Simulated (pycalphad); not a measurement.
Phase fractions of Al-66.87Cu (wt.%)

Source of the numbers: pycalphad with the COST 507 light-alloy database (1999); pressure 1 atm. The data set is of 1999 and partly superseded. Amounts are mole fractions of atoms.

```
T (K)  liquid  ALCU_EPSILON  ALCU_ETA  ALCU_THETA
-----  ------  ------------  --------  ----------
1090    1.000             -         -           -
1010    0.698         0.302         -           -
930     0.467         0.533         -           -
850         -             -     0.752       0.248
770         -             -     0.760       0.240
690         -             -     0.765       0.235
610         -             -     0.768       0.232
530         -             -     0.769       0.231
```

Database names, with the compositions (at.%) that they take in these runs: ALCU_EPSILON: Cu 54-56 Al 44-46; ALCU_ETA: Cu 50 Al 49; ALCU_THETA: Al 67 Cu 33.
